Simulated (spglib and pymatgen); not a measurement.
Rb₂CrAgF₆ in Fm-3m

```cif
data_Ag4Cr4F24Rb8
_chemical_formula_sum 'Rb8 Cr4 Ag4 F24'
_space_group_name_H-M_alt 'Fm-3m'
_space_group_IT_number 225
_space_group_name_Hall '-F 4 2 3'
_cell_length_a 8.77825
_cell_length_b 8.77825
_cell_length_c 8.77825
_cell_angle_alpha 90.000
_cell_angle_beta 90.000
_cell_angle_gamma 90.000
loop_
_atom_site_label
_atom_site_type_symbol
_atom_site_symmetry_multiplicity
_atom_site_Wyckoff_symbol
_atom_site_fract_x
_atom_site_fract_y
_atom_site_fract_z
_atom_site_occupancy
Rb1 Rb 8 c 0.25000 0.25000 0.25000 1
Cr1 Cr 4 a 0.00000 0.00000 0.00000 1
Ag1 Ag 4 b 0.50000 0.50000 0.50000 1
F1 F 24 e 0.00000 0.00000 0.22145 1
```

### Question
Decompose the zone-centre vibrations into irreducible representations and say which are IR or Raman active.

### Answer
Point group m-3m, 10 atoms in the primitive cell, 30 modes. Γ = A1g + Eg + T1g + 2T2g + 5T1u + T2u. Acoustic: T1u. IR active: 4T1u. Raman active: A1g + Eg + 2T2g. Silent: T1g + T2u. (Labels as in phonopy's character tables, standard setting.)

Structure: Materials Project mp-1110610, relaxed with DFT. (spglib and pymatgen; tolerance 0.01 Å.)
